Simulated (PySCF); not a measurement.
Gas-phase reaction: 3 SiHF2 + 2 SiH4 = 5 SiH2F + HF

Method: PySCF energies (xtb for GFN2) plus ideal-gas RRHO corrections (1 bar). † marks an energy on the PBE0/def2-TZVP geometry and frequencies; other levels use their own. MP2 freezes the core. 6-31G* has spherical d functions here. Open shells (unrestricted): SiHF2 (multiplicity 2), SiH2F (multiplicity 2); the rest are closed-shell singlets. GFN2 has no spin-polarisation term. B3LYP is the form with VWN-RPA correlation. SiHF2, SiH2F: computed as isolated molecules; such fragments, hydroxides, amides, oligomers or adducts are transient or little studied in the gas. MP2 isn't extrapolated to the basis-set limit; its ΔH°(298 K) is 503.0 kJ in def2-SVP and 519.4 kJ in def2-TZVPP. The harmonic model lacks anharmonicity and excited electronic states, which grow with temperature; levels with a mode under 35 cm⁻¹ are left out.

ΔH° and ΔS° at 298 K: B3LYP/6-31G* 549 kJ, 197 J/K; B3LYP/def2-TZVP† 509 kJ, 198 J/K; GFN2-xTB 507 kJ, 196 J/K; M06-2X/def2-TZVP† 518 kJ, 198 J/K; MP2/def2-SVP† 503 kJ, 198 J/K.

With the heat capacities included, give log10 K (1 bar) at 500, 600, 1000, 1600, 1800 K from B3LYP/6-31G*, B3LYP/def2-TZVP†, GFN2-xTB, M06-2X/def2-TZVP†, MP2/def2-SVP†.


| T (K) | B3LYP/6-31G* | B3LYP/def2-TZVP† | GFN2-xTB | M06-2X/def2-TZVP† | MP2/def2-SVP† |
|---|---|---|---|---|---|
| 500 | -47.0 | -42.8 | -42.7 | -43.8 | -42.2 |
| 600 | -37.4 | -33.9 | -33.8 | -34.7 | -33.4 |
| 1000 | -18.3 | -16.2 | -16.2 | -16.7 | -15.9 |
| 1600 | -7.7 | -6.3 | -6.3 | -6.6 | -6.1 |
| 1800 | -5.7 | -4.5 | -4.5 | -4.8 | -4.3 |
